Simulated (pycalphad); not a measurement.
**Effect of Mn content in Fe-Mn**

Computed with pycalphad from the COST 507 light-alloy database (1999), at 1 atm. The database dates from 1999; later assessments differ in places, in temperatures and in the compounds included. Phase fractions are per mole of atoms. Diffusion is slow at the low end, where real alloys seldom reach equilibrium.

```json
[
 {"alloy": "Fe-0.08Mn (at.%)", "liquidus (K)": "1811", "first solid": "bcc", "solidus (K)": "1810", "phases at 930 K": "bcc 1.00"},
 {"alloy": "Fe-0.15Mn (at.%)", "liquidus (K)": "1810", "first solid": "bcc", "solidus (K)": "1810", "phases at 930 K": "bcc 1.00"},
 {"alloy": "Fe-0.3Mn (at.%)", "liquidus (K)": "1809", "first solid": "bcc", "solidus (K)": "1809", "phases at 930 K": "bcc 1.00"},
 {"alloy": "Fe-0.45Mn (at.%)", "liquidus (K)": "1809", "first solid": "bcc", "solidus (K)": "1808", "phases at 930 K": "bcc 1.00"},
 {"alloy": "Fe-0.6Mn (at.%)", "liquidus (K)": "1808", "first solid": "bcc", "solidus (K)": "1807", "phases at 930 K": "bcc 1.00"},
 {"alloy": "Fe-1.2Mn (at.%)", "liquidus (K)": "1805", "first solid": "bcc", "solidus (K)": "1803", "phases at 930 K": "bcc 1.00"}
]
```
